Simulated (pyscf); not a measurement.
## Four-centre exchange: H₃Si–O–SnH₃ (SMILES [SiH3][O][SnH3]) + H₃C–OH (SMILES CO) → H₃C–O–SiH₃ (SMILES CO[SiH3]) + HO–SnH₃ (SMILES [OH][SnH3])

Gas phase, singlet surface, charge 0. Bonds broken: Si1–O2, O11–H15. Bonds formed: Si1–O11, O2–H15. Structures and frequencies: ωB97X-D3(BJ)/def2-SVP in PySCF.

Transition state (Å):

```xyz
15

Si    -1.5568     1.0893     0.2362
O     -0.0918     0.0535    -0.0571
Sn    -0.1109    -1.5032    -1.3497
H     -2.0931     0.6043    -1.1310
H     -2.6451     0.5482     1.1032
H     -1.5830     2.5620    -0.0393
H      1.3258    -2.3223    -0.9431
H     -1.5109    -2.3913    -0.9894
H     -0.0714    -0.8041    -2.8932
C      0.0981     2.5835     2.0939
O     -0.3774     1.3214     1.7200
H      0.7094     2.4988     3.0090
H     -0.7399     3.2715     2.3102
H      0.7203     3.0569     1.3078
H      0.2629     0.4269     0.8996
```

One imaginary mode, 685i cm⁻¹; descent along it reached the two sides named, in the forms told below.

```
bond     change  reactant side (Å)  saddle  product side
-------  ------  -----------------  ------  ------------
Si1–O2   breaks              1.669   1.818           2.8
O11–H15  breaks              0.971   1.372         1.999
Si1–O11   forms                3.0   1.910         1.687
O2–H15    forms              1.865   1.086         0.968
```

Electronic energies relative to the separated reactants (eV):

```csv
level,barrier,reaction energy,reverse barrier
ωB97X-D3(BJ)/def2-TZVP,0.88,+0.21,0.66
PBE/def2-TZVP,0.77,+0.13,0.64
r²SCAN/def2-TZVP,0.79,+0.17,0.62
B3LYP-D3(BJ)/def2-TZVP,0.90,+0.17,0.73
PBE0-D3(BJ)/def2-TZVP,0.79,+0.18,0.61
M06-2X/def2-TZVP,0.85,+0.19,0.66
ωB97M-D3(BJ)/def2-TZVP,0.89,+0.17,0.72
HF/def2-TZVP,1.72,+0.24,1.48
```

With ωB97M-D3(BJ)/def2-TZVP energies and thermal terms (ideal gas, 1 atm, RRHO with modes under 100 cm⁻¹ raised to 100, one conformer, R ln 2 for chiral ones without a mode under 150 cm⁻¹), in eV:

```csv
T (K),ΔH‡,ΔG‡,ΔH,ΔG
298,0.83,1.37,+0.14,+0.13
600,0.84,1.91,+0.15,+0.12
900,0.87,2.44,+0.16,+0.10
1200,0.90,2.96,+0.16,+0.08
```

On the reactant side the descent ends in a complex, 0.24 eV under the separated species and 1.12 eV under the saddle at ωB97X-D3(BJ)/def2-TZVP. On the product side the descent ends in a complex (not fully relaxed), 0.21 eV under the separated species and 0.87 eV under the saddle at ωB97X-D3(BJ)/def2-TZVP. H₃C–O–SiH₃ lies 1.03 eV over its isomer H₃C–SiH₂–OH (electronic energy, ωB97M-D3(BJ)/def2-TZVP). This is the saddle that the search found; another between the same sides may lie lower. Elements past Kr carry the def2 core potentials, without spin-orbit coupling.
